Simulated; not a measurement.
Input file for the program: R-wB97M-V/def2-TZVPPD on CH5N (SMILES CN). Files ending in .json are basis or fitting sets from the Basis Set Exchange.

Input for the program:
```yaml
crystal:
  periodic: [false, false, false]
  atoms:
    - {symbol: C, position_ang: [0.47755476, -0.57920848, 4.31730756]}
    - {symbol: N, position_ang: [-0.63547822, 0.11153260, 3.66776870]}
    - {symbol: H, position_ang: [1.35299455, 0.07178687, 4.31409754]}
    - {symbol: H, position_ang: [0.73283781, -1.46746847, 3.73749884]}
    - {symbol: H, position_ang: [0.28845818, -0.88997323, 5.35283116]}
    - {symbol: H, position_ang: [-0.87818344, 0.95983992, 4.16474797]}
    - {symbol: H, position_ang: [-1.46263893, -0.47226405, 3.64792185]}
basis:
  gaussian:
    orbitals: def2-TZVPPD.json
hamiltonian:
  xc: {name: wB97M-V}
scf: {lower_state_search: off}
```

The head of its log:

```
Functional definition: wB97M-V
[...]
these checks for a lower state are left out or cut short: stability, starts, cluster_reference, orbital_swaps, neighbouring_geometries, increment
integrals: 0.05 GiB planned
648 factors; their error is unknown
integrals: 0.09 GiB planned
216 factors; integrals over basis functions are off by at most 1.4e-5 eV
mean field: 0.67 GiB planned
mean field evaluation 1: about -2604.1513 eV, gradient 4.4e1 eV
mean field evaluation 2: about -2604.8825 eV, gradient 4.0e1 eV
```

Question: Give the final energy of this run.

Answer: -95.8420 hartree.
